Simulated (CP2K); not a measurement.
Worked example: self-consistent single point of Sn (P3_121, 3 atoms in the cell) in CP2K.

Method: PBE-D3(0), GPW, DZVP-MOLOPT-SR-GTH basis, GTH-PBE potentials (GTH_POTENTIALS) run with CP2K 2026.2.

```xyz
3
Lattice="4.9525 0.0000 0.0000 -2.4762 4.2890 0.0000 0.0000 0.0000 5.6187" Properties=species:S:1:pos:R:3 pbc="T T T"
Sn     1.1163     0.0000     4.6823
Sn    -0.5581     0.9667     0.9365
Sn     1.9181     3.3222     2.8094
```

Reference input (self-consistent single point, DFT PBE, GPW, DZVP-MOLOPT-SR-GTH basis, GTH-PBE potentials (GTH_POTENTIALS)): CUTOFF = 400 Ry; REL_CUTOFF = 50 Ry; SMEAR/METHOD = FERMI_DIRAC; ELECTRONIC_TEMPERATURE = 1160.45 K; KPOINTS/SCHEME = MONKHORST-PACK 9 9 7; XC_FUNCTIONAL = PBE; Sn/BASIS_SET = DZVP-MOLOPT-SR-GTH; Sn/POTENTIAL = GTH-PBE-q4; METHOD = GPW; EPS_DEFAULT = 1e-10; NGRIDS = 4; SCF_GUESS = ATOMIC. This run's input differs from it in these lines:

```diff
@@ -45,2 +45,11 @@
       &END XC_FUNCTIONAL
+      &VDW_POTENTIAL
+        DISPERSION_FUNCTIONAL PAIR_POTENTIAL
+        &PAIR_POTENTIAL
+          TYPE DFTD3
+          PARAMETER_FILE_NAME dftd3.dat
+          REFERENCE_FUNCTIONAL PBE
+          R_CUTOFF 15
+        &END PAIR_POTENTIAL
+      &END VDW_POTENTIAL
     &END XC
```

Output (repeated stretches shortened):

```
 SCF WAVEFUNCTION OPTIMIZATION

  Step     Update method      Time    Convergence         Total energy    Change
     1 NoMix/Diag. 0.30E+00      -     0.26904311       -10.4372775640 -1.04E+01
     2 Broy./Diag. 0.30E+00      -     0.00212999       -10.4981355966 -6.09E-02
     3 Broy./Diag. 0.30E+00      -     0.00662487       -10.4295549712  6.86E-02
     4 Broy./Diag. 0.30E+00      -     0.00014223       -10.4419695811 -1.24E-02
     5 Broy./Diag. 0.30E+00      -     0.00047681       -10.4337898436  8.18E-03
     6 Broy./Diag. 0.30E+00      -     0.00006137       -10.4321097865  1.68E-03
   [... 4 lines left out ...]
    11 Broy./Diag. 0.30E+00      -     0.00000061       -10.4313484292  2.50E-06
    12 Broy./Diag. 0.30E+00      -     0.00000019       -10.4313466918  1.74E-06
    13 Broy./Diag. 0.30E+00      -     0.00000011       -10.4313458742  8.18E-07
    14 Broy./Diag. 0.30E+00      -     0.00000002       -10.4313457315  1.43E-07
  *** SCF run converged in    14 steps ***

  Overlap energy of the core charge distribution:               0.00000002602342
  Self energy of the core charge distribution:                -22.38107438867133
  Core Hamiltonian energy:                                      4.66498756949800
  Hartree energy:                                              10.29955819481127
  Exchange-correlation energy:                                 -2.99075089531924
  Dispersion energy:                                           -0.02215427762352
  Electronic entropic energy:                                  -0.00191196018020
  Fermi energy:                                                 0.07620537542656

  Total energy:                                               -10.43134573149145
   [... lines left out ...]

 STRESS| Analytical stress tensor [bar]
 STRESS|                        x                   y                   z
 STRESS|      x        7.14795590953E+03   1.85527696566E-01   3.78194311719E-01
 STRESS|      y        1.85527696566E-01   7.14816284095E+03  -2.67318564080E-01
 STRESS|      z        3.78194311719E-01  -2.67318564080E-01   2.55934013666E+04
 STRESS| 1/3 Trace                                             1.32965067057E+04
```

The run converged in 14 iterations. Against the reference run the pressure hardly changes (1.35 to 1.33 GPa) and the largest force goes from 2.163 to 2.082 eV/Å.

The starting cell was generated: these elements placed on a structure prototype, without a prior relaxation; it need not be a known phase or ordering of this composition. Its lattice was rescaled by a random factor within 2.5 % of one. Values carry the incompleteness of an atom-centred basis. Forces in this geometry exceed 1 eV/Å.

Cost on one core of a shared machine: roughly 50 s.
